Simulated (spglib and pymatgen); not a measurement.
Sr₄P₂O: tetragonal, a = 4.8143 Å, b = 4.8143 Å, c = 15.9954 Å, α = 90.00°, β = 90.00°, γ = 90.00°.

Question: Give the spacings of the planes (011) and (-1 3 0) and the angle between them.

Answer: d(011) = 4.610 Å, d(-1 3 0) = 1.522 Å, angle between normals 24.7°; both lie in the zone [-3 -1 1].

Question: Give the spacings of the planes (2 3 -1) and (312) and the angle between them.

Answer: d(2 3 -1) = 1.331 Å, d(312) = 1.496 Å, angle between normals 40.8°; both lie in the zone [1 -1 -1].

Question: Compute d for (011) and (3 -2 3) and their interplanar angle.

Answer: d(011) = 4.610 Å, d(3 -2 3) = 1.295 Å, angle between normals 116.4°; both lie in the zone [5 3 -3].

Coordinates from mp-8298 of the Materials Project (computed, not measured). (spglib and pymatgen; tolerance 0.01 Å.)
